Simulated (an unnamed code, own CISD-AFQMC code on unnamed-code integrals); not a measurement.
CHN, SMILES `C#N` (charge 0, multiplicity 1).

Cartesian coordinates (Å):
SMILES: C#N
```xyz
3

C     -0.0265     0.0004     0.0000
N      1.1196    -0.0161     0.0000
H     -1.0931     0.0157     0.0000
```
Charge 0, multiplicity 1.

Frozen-core energies in cc-pVTZ from the unnamed code at a geometry from B3LYP-D3(BJ)/def2-TZVP; the HF reference has <S^2> = 0.00 and the T1 diagnostic is 0.014.

```tsv
level	energy (Ha)
HF	-92.90894
MP2	-93.25272
CCSD	-93.25715
```

Q: Estimate the energies of CCSD(T), CCSDT, phaseless AFQMC, CISD trial (own CISD-AFQMC code on the unnamed code integrals; ±0.35 mHa) and CCSDT(Q), and give each level's difference from CCSDT(Q).

A: 
```tsv
level	energy (Ha)	difference from CCSDT(Q) (mHa)
MP2	-93.25272	23.48
CCSD	-93.25715	19.05
CCSD(T)	-93.27480	1.40
CCSDT	-93.27466	1.53
phaseless AFQMC, CISD trial (own CISD-AFQMC code on the unnamed code integrals; ±0.35 mHa)	-93.27539	0.80
CCSDT(Q)	-93.27619	0.00
```
